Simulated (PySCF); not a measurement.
SMILES C[SiH](C)CC[SiH2]Cl at its GFN2-xTB optimised geometry (Å):

```
20

Si    -0.4708     0.7798     0.0000
Cl    -1.0770    -0.1081    -1.7102
C     -1.1450    -0.2131     1.4753
C     -0.6571    -1.6649     1.4917
Si    -1.3443    -2.6653     2.9666
C     -3.2452    -2.7107     2.8862
C     -0.6557    -4.4362     2.8968
H      0.9913     0.7798     0.0000
H     -0.9913     2.1457     0.0000
H     -2.2367    -0.2059     1.4569
H     -0.8537     0.2723     2.4077
H      0.4340    -1.6740     1.5191
H     -0.9419    -2.1457     0.5537
H     -0.9207    -2.0134     4.2218
H     -3.6552    -3.3479     3.6640
H     -3.6735    -1.7216     3.0180
H     -3.5938    -3.0946     1.9311
H     -1.0201    -5.0279     3.7305
H      0.4289    -4.4423     2.9405
H     -0.9494    -4.9434     1.9824
```

Calculation: PBE0/def2-SVP (PySCF 2.14.0). Cells within 0.4 Å of a nucleus heavier than hydrogen are left out (blank, or x).

Map of the electron localisation function on the plane z = 0.0 Å:

```
|000000000000000000000000000|
|000000000000000000000000000|
|000000000122000000000000000|
|000000016899620000000000000|
|000000179999951000000000000|
|000000599999971000000000000|
|000000699999981000000000000|
|000000499999972134410000000|
|000000169999954799971000000|
|000000026860018999995000000|
|00000000220xx18999997000000|
|00000000110xx27999998000000|
|000000001303508999996000000|
|000000001331016999993000000|
|000000000122212477740000000|
|000000000000000000000000000|
|000000000000000000000000000|
|000000000011000000000000000|
|000000002788510000000000000|
|000000018999830000000000000|
|000000028999930000000000000|
|000000017999820000000000000|
|000000002677400000000000000|
|000000000010000000000000000|
|000000000000000000000000000|
|000000000000000000000000000|
|000000000000000000000000000|
```
Scale: ten equal steps from 0.000 (start of '0') to 1.000 (end of '9'), in the order '0123456789'; x runs from -4.50 to 4.50, y from -4.50 (bottom) to 4.50 (top).
